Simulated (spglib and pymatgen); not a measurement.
Space group R-3m, hexagonal axes (No. 166); a = b = 3.599 Å, c = 19.383 Å, α = β = 90.00°, γ = 120.00°

```csv
atom,site,symmetry,x,y,z
Na,3b,-3m,0.0000,0.0000,0.5000
V,3a,-3m,0.0000,0.0000,0.0000
S,6c,3m,0.0000,0.0000,0.2644
```

Task: Do the factor-group analysis of the Γ-point phonons.

Result: Point group -3m, 4 atoms in the primitive cell, 12 modes. Γ = A1g + Eg + 3A2u + 3Eu. Acoustic: A2u + Eu. IR active: 2A2u + 2Eu. Raman active: A1g + Eg. Silent: none. (Labels as in phonopy's character tables, standard setting.)

Structure: Materials Project mp-10224, relaxed with DFT. Worked out with spglib and pymatgen to 0.01 Å.
